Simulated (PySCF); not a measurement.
Gas-phase reaction: 2 Ge3H8 + C4H10 (n-butane) ⇌ 3 Ge2H6 + 2 C2H4

Method: PySCF energies plus ideal-gas RRHO corrections (1 bar). S°(298 K) at PBE0/def2-TZVP differs from the NASA 1993 table for C4H10 (n-butane) (-9 J/mol/K); whether the harmonic model or the table's entry is off was not settled. † marks an energy on the PBE0/def2-TZVP geometry and frequencies; other levels use their own. 6-31G* has spherical d functions here. All species are closed-shell singlets. B3LYP is the form with VWN-RPA correlation. Ge: all electrons, no relativistic terms. The harmonic model lacks anharmonicity and excited electronic states, which grow with temperature; levels with a mode under 35 cm⁻¹ are left out. Internal rotation in Ge3H8, C4H10 (n-butane), Ge2H6 is treated as a harmonic vibration of one conformer, which makes the entropy rough.

ΔH° and ΔS° at 298 K: B3LYP/6-31G* 259 kJ, 262 J/K; B3LYP/def2-TZVP† 218 kJ, 264 J/K; BLYP/def2-TZVP† 188 kJ, 264 J/K; HF/6-31G* 236 kJ, 267 J/K; PBE/def2-SVP 279 kJ, 263 J/K; PBE/def2-TZVP† 259 kJ, 264 J/K.

### Question
With the heat capacities included, give log10 K (1 bar) at 500, 1000, 1400, 2000, 2500 K from B3LYP/6-31G*, B3LYP/def2-TZVP†, BLYP/def2-TZVP†, HF/6-31G*, PBE/def2-SVP, PBE/def2-TZVP†.

### Answer
| T (K) | B3LYP/6-31G* | B3LYP/def2-TZVP† | BLYP/def2-TZVP† | HF/6-31G* | PBE/def2-SVP | PBE/def2-TZVP† |
|---|---|---|---|---|---|---|
| 500 | -13.4 | -9.0 | -5.9 | -10.8 | -15.4 | -13.3 |
| 1000 | -0.1 | 2.2 | 3.7 | 1.4 | -1.1 | 0.0 |
| 1400 | 3.6 | 5.2 | 6.3 | 4.7 | 2.9 | 3.7 |
| 2000 | 6.2 | 7.3 | 8.1 | 7.1 | 5.7 | 6.3 |
| 2500 | 7.3 | 8.2 | 8.8 | 8.1 | 6.9 | 7.4 |
